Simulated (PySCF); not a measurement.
Gas-phase reaction: 2 SiH + 4 H + SiCl₃ ⇌ 3 SiH₂Cl

Computed with PySCF and rigid-rotor harmonic-oscillator thermochemistry at 1 bar. † marks an energy on the PBE0/def2-TZVP geometry and frequencies; other levels use their own. MP2 freezes the core. 6-31G* has spherical d functions here. Open shells (unrestricted): SiH (multiplicity 2, electronic degeneracy 4), H (multiplicity 2), SiCl₃ (multiplicity 2), SiH₂Cl (multiplicity 2). Spin-orbit splitting is ignored; it lowers the true energy and changes the entropy of SiH. SiH₂Cl: computed as isolated molecules; such fragments, hydroxides, amides, oligomers or adducts are transient or little studied in the gas. MP2 isn't extrapolated to the basis-set limit; its ΔH°(298 K) is -1126.0 kJ in def2-SVP and -1178.6 kJ in def2-TZVPP. The harmonic model lacks anharmonicity and excited electronic states, which grow with temperature; levels with a mode under 35 cm⁻¹ are left out.

ΔH° and ΔS° at 298 K: HF/6-31G* -979 kJ, -389 J/K; M06-2X/def2-TZVP† -1206 kJ, -389 J/K; MP2/def2-SVP† -1126 kJ, -389 J/K; PBE/def2-SVP -1176 kJ, -390 J/K.

### Question
With the heat capacities included, give log10 K (1 bar) at 600, 1000, 1400, 1600, 1800 K from HF/6-31G*, M06-2X/def2-TZVP†, MP2/def2-SVP†, PBE/def2-SVP.

### Answer
```tsv
T (K)	HF/6-31G*	M06-2X/def2-TZVP†	MP2/def2-SVP†	PBE/def2-SVP
600	64.3	84.1	77.1	81.4
1000	29.4	41.4	37.2	39.8
1400	14.3	22.9	19.9	21.8
1600	9.6	17.2	14.5	16.2
1800	5.9	12.7	10.3	11.8
```
